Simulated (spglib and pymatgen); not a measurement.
Lu(MnGe)2: a form to analyse

```
CELL_PARAMETERS angstrom
     -2.00801     2.00801     5.42546
      2.00801    -2.00801     5.42546
      2.00801     2.00801    -5.42546
ATOMIC_POSITIONS crystal
  Lu 0.00000 0.00000 0.00000
  Mn 0.75000 0.25000 0.50000
  Mn 0.25000 0.75000 0.50000
  Ge 0.61238 0.61238 0.00000
  Ge 0.38762 0.38762 0.00000
```

**Question.** Compute the reciprocal basis b1, b2, b3 (a_i·b_j = 2π δ_ij).

**Answer.** rows in 1/Å:
```
0.0000  1.5645  0.5790
1.5645  0.0000  0.5790
1.5645  1.5645  0.0000
```

Zone volume 2.835 Å⁻³.

**Question.** How many irreducible k-points remain of a Γ-centred 16×16×16 mesh, with time reversal?

**Answer.** 349 of 4096.

**Question.** Which high-symmetry points and path would a band plot use?

**Answer.** One answer among several that fit: the path of Hinuma et al. (seekpath, lattice type tI2): Γ–X, X–P, P–N, N–Γ, Γ–M, M–S, S_0–Γ, X–R, G–M.

```json
[
 {"point": "Γ", "k1": "0.0000", "k2": "0.0000", "k3": "0.0000"},
 {"point": "X", "k1": "0.0000", "k2": "0.0000", "k3": "0.5000"},
 {"point": "P", "k1": "0.2500", "k2": "0.2500", "k3": "0.2500"},
 {"point": "N", "k1": "0.0000", "k2": "0.5000", "k3": "0.0000"},
 {"point": "M", "k1": "0.5000", "k2": "0.5000", "k3": "-0.5000"},
 {"point": "S", "k1": "0.2842", "k2": "0.7158", "k3": "-0.2842"},
 {"point": "S_0", "k1": "-0.2842", "k2": "0.2842", "k3": "0.2842"},
 {"point": "R", "k1": "-0.0685", "k2": "0.0685", "k3": "0.5000"},
 {"point": "G", "k1": "0.5000", "k2": "0.5000", "k3": "-0.0685"}
]
```

The structure is the DFT-relaxed one (GGA, GGA+U or r2SCAN) of Materials Project entry mp-13405. Analysis: spglib and pymatgen, 0.01 Å.
